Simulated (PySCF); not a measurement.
FSi, SMILES F[Si] (connectivity only; charge and spin as stated), neutral, multiplicity 2. Atoms are numbered in the order given.

```xyz
2

Si     0.0000     0.0000    -0.6306
F      0.0000     0.0000     0.9810
```
Charge 0, spin multiplicity 2.

Geometry optimised at PBE0-D3(BJ)/def2-TZVPD.

Level of theory: PBE/def2-TZVPD (PySCF).

Mulliken values depend strongly on the basis, most of all with diffuse functions as here. ESP charges are fitted to the potential on shells at 1.4 to 2.0 van der Waals radii. Atomic charges (e):

| atom | meta-Löwdin | Mulliken | ESP fit | Mulliken spin |
|---|---|---|---|---|
| Si1 | 0.44 | 0.17 | 0.11 | 0.99 |
| F2 | -0.44 | -0.17 | -0.11 | 0.01 |
